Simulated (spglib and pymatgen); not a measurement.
Space group P4/nbm, origin choice 1 (No. 125); a = 6.0606 Å, b = 6.0606 Å, c = 7.6973 Å, α = 90.00°, β = 90.00°, γ = 90.00°

```
atom  site  symmetry       x       y       z
----  ----  --------  ------  ------  ------
La      2c      -42m  0.0000  0.5000  0.0000
Ga      4g       4..  0.0000  0.0000  0.1609
Ga      8m       ..m  0.2825  0.2175  0.3441
```

Question: Do the factor-group analysis of the Γ-point phonons.

Answer: Point group 4/mmm, 14 atoms in the primitive cell, 42 modes. Γ = 3A1g + 2A2g + B1g + 3B2g + 6Eg + 2A1u + 4A2u + 2B1u + B2u + 6Eu. Acoustic: A2u + Eu. IR active: 3A2u + 5Eu. Raman active: 3A1g + B1g + 3B2g + 6Eg. Silent: 2A2g + 2A1u + 2B1u + B2u. (Labels as in phonopy's character tables, standard setting.)

Coordinates from mp-644739 of the Materials Project (computed, not measured). By spglib and pymatgen, symprec 0.01 Å.
